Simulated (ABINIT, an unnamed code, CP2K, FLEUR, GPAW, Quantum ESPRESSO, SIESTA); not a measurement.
**One structure in several programs: C (P1, 4 atoms in the cell)**

Self-consistent single point, at a second geometry (atoms moved at random). First geometry:

```xyz
4
Lattice="1.2300 -2.1304 0.0000 1.2300 2.1304 0.0000 0.0000 0.0000 6.7100" Properties=species:S:1:pos:R:3 pbc="T T T"
C      0.0000     0.0000     1.6775
C      0.0000     0.0000     5.0325
C      1.2300     0.7101     1.6775
C      1.2300    -0.7101     5.0325
```

Second geometry:
```
CELL_PARAMETERS angstrom
      1.23000    -2.13042     0.00000
      1.23000     2.13042     0.00000
      0.00000     0.00000     6.71000
ATOMIC_POSITIONS crystal
  C  0.00441 0.99706 0.24087
  C  0.99591 0.00664 0.75250
  C  0.34139 0.67803 0.25304
  C  0.65829 0.31827 0.75359
```

Shared settings, as the unnamed code writes them: kpoints.mp_grid.grid = 15 15 5; scf.occupations.method = gaussian; scf.occupations.width = 0.136 eV. Potentials and cutoffs stand in the table.

```csv
code,model,ΔF from the first geometry (meV/atom),pressure (GPa),largest force (eV/Å),cutoff
FLEUR,"PBE, all-electron FLAPW (FLEUR), scalar-relativistic valence",–,–,2.568,Kmax 4.7 1/bohr
ABINIT,"PBE, PAW (JTH v2.0 PBE PAW)",36.7,3.80,2.579,42 Ry
CP2K,"PBE, GPW, DZVP-MOLOPT-SR-GTH basis, GTH-PBE potentials (GTH_POTENTIALS)",36.6,4.26,2.629,grid 400 Ry
SIESTA,"GGA PBE, numerical atomic orbitals DZP, PseudoDojo PBE standard norm-conserving potentials (rewritten from UPF to PSML)",37.7,12.52,2.896,grid 300 Ry
GPAW,"PBE, GPAW PAW datasets PBE (gpaw-data 1.0.1)",36.5,–,2.588,900 eV
Quantum ESPRESSO,"PBE, PSlibrary PAW (PBE) pseudopotentials",36.5,3.80,2.584,45 Ry
unnamed code,"PBE, default PAW files",36.5,3.13,2.583,default
```

Size of the force on each atom (eV/Å): Sizes of forces hide their directions.

| code | C1 | C2 | C3 | C4 |
|---|---|---|---|---|
| FLEUR | 2.114 | 2.567 | 2.101 | 2.568 |
| ABINIT | 2.134 | 2.574 | 2.114 | 2.579 |
| CP2K | 2.128 | 2.626 | 2.112 | 2.629 |
| SIESTA | 2.198 | 2.896 | 2.183 | 2.896 |
| GPAW | 2.125 | 2.585 | 2.109 | 2.588 |
| Quantum ESPRESSO | 2.129 | 2.581 | 2.112 | 2.584 |
| unnamed code | 2.126 | 2.579 | 2.110 | 2.583 |

A dash marks a value that a program does not give, or that is left out as unsure.

The spread over the programs that give each value: ΔF from the first geometry within 1.2 meV/atom; pressure within 9.39 GPa; largest force within 0.328 eV/Å.

CP2K and SIESTA use small atom-centred bases, whose incompleteness enters pressures, forces and empty levels differently from a plane-wave cutoff. FLEUR treats all electrons, but the usual bases taken here (sphere radii, linearisation, local orbitals, empty states) were not tested for convergence, so the values are no reference for the others. The unnamed code's pressure is given at a fixed set of plane waves, as the other plane-wave codes print theirs; with its correction for the finite basis it is 3.69 GPa (the shift of 0.55 GPa shows how far the cutoff is from converged). The pressure of GPAW is left out: its cutoff lies under the one at which its stress was checked. In the pressure, SIESTA (by 8.72) lies more than 1 GPa from the median of the plane-wave programs. In the force vectors, SIESTA (by 0.317) lies more than 0.08 eV/Å from the median of the plane-wave programs.

The starting cell has typed, rounded lattice constants, without a prior relaxation at this level. For this run, on top of that: atoms moved at random.

Keys are those of the unnamed code.
